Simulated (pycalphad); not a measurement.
An equivalent pycalphad script:

```python
from pycalphad import Database, equilibrium, calculate, variables as v
import numpy as np
db = Database('COST507.tdb')
comps = ['AL', 'SN', 'ZN', 'VA']
phases = ['BCT_A5', 'FCC_A1', 'HCP_ZN', 'LIQUID']
eq = equilibrium(db, comps, phases, {v.X('SN'): 0.026, v.X('ZN'): 0.0575, v.T: np.arange(1100, 349, -20), v.P: 101325, v.N: 1}, output=['HM', 'SM'])
```

Source of the numbers: pycalphad with the COST 507 light-alloy database (1999); pressure 1 atm. The database dates from 1999; later assessments differ in places, in temperatures and in the compounds included. Amounts are mole fractions of atoms.

Results at three of the temperatures:

```
T = 960.00 K, P = 101325 Pa, N = 1 mol of atoms
G = -43364 J/mol, H = 30478 J/mol, S = 76.92 J/(mol K)  (SER reference)
chemical potentials (J/mol): Al -40373, Sn -84725, Zn -72342
phase             fraction      x(Al)      x(Sn)      x(Zn)
LIQUID              1.0000     0.9165     0.0260     0.0575
```

```
T = 940.00 K, P = 101325 Pa, N = 1 mol of atoms
G = -41833 J/mol, H = 29846 J/mol, S = 76.25 J/(mol K)  (SER reference)
chemical potentials (J/mol): Al -38918, Sn -82034, Zn -70111
phase             fraction      x(Al)      x(Sn)      x(Zn)
LIQUID              1.0000     0.9165     0.0260     0.0575
```

```
T = 580.00 K, P = 101325 Pa, N = 1 mol of atoms
G = -20310 J/mol, H = 8415 J/mol, S = 49.53 J/(mol K)  (SER reference)
chemical potentials (J/mol): Al -19296, Sn -34654, Zn -29988
phase             fraction      x(Al)      x(Sn)      x(Zn)
FCC_A1              0.9671     0.9461   0.000141     0.0537
LIQUID              0.0329     0.0472     0.7851     0.1676
```

Changes of the phase set, refined by bisection:

```json
[
 {"T (K)": "897.9", "phases above": "LIQUID", "phases below": "FCC_A1 + LIQUID"},
 {"T (K)": "471.4", "phases above": "FCC_A1 + LIQUID", "phases below": "BCT_A5 + FCC_A1 + LIQUID"},
 {"T (K)": "470.7", "phases above": "BCT_A5 + FCC_A1 + LIQUID", "phases below": "FCC_A1 + LIQUID"},
 {"T (K)": "470.6", "phases above": "FCC_A1 + LIQUID", "phases below": "BCT_A5 + FCC_A1 + HCP_ZN"}
]
```

FCC_A1 is fcc; HCP_ZN is hcp (Zn); BCT_A5 is bct (Sn).
